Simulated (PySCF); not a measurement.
Gas-phase reaction: 2 GaH2Cl + 2 GaH = 2 GaCl + Ga2H6

Method: PySCF energies plus ideal-gas RRHO corrections (1 bar). † marks an energy on the PBE0/def2-TZVP geometry and frequencies; other levels use their own. MP2 and CCSD(T) freeze the core. All species are closed-shell singlets. B3LYP is the form with VWN-RPA correlation. Ga: all electrons, no relativistic terms. GaH2Cl, GaH, Ga2H6: computed as isolated molecules; such fragments, hydroxides, amides, oligomers or adducts are transient or little studied in the gas. MP2 isn't extrapolated to the basis-set limit; its ΔH°(298 K) is -241.7 kJ in def2-SVP and -267.2 kJ in def2-TZVPP. CCSD(T) isn't extrapolated to the basis-set limit; its ΔH°(298 K) is -235.7 kJ in def2-SVP and -257.7 kJ in def2-TZVPP. The harmonic model lacks anharmonicity and excited electronic states, which grow with temperature; levels with a mode under 35 cm⁻¹ are left out.

ΔH° and ΔS° at 298 K: B3LYP/def2-TZVP† -245 kJ, -151 J/K; CCSD(T)/def2-SVP† -236 kJ, -151 J/K; HF/def2-TZVP† -192 kJ, -151 J/K; MP2/def2-SVP† -242 kJ, -151 J/K; PBE/def2-SVP -272 kJ, -151 J/K.

Q: With the heat capacities included, give log10 K (1 bar) at 500, 600, 1400, 1600, 2500 K from B3LYP/def2-TZVP†, CCSD(T)/def2-SVP†, HF/def2-TZVP†, MP2/def2-SVP†, PBE/def2-SVP.

A: 
```tsv
T (K)	B3LYP/def2-TZVP†	CCSD(T)/def2-SVP†	HF/def2-TZVP†	MP2/def2-SVP†	PBE/def2-SVP
500	17.7	16.7	12.1	17.3	20.5
600	13.4	12.6	8.7	13.1	15.8
1400	1.4	1.0	-0.6	1.2	2.4
1600	0.3	0.0	-1.5	0.2	1.2
2500	-2.4	-2.6	-3.5	-2.5	-1.8
```
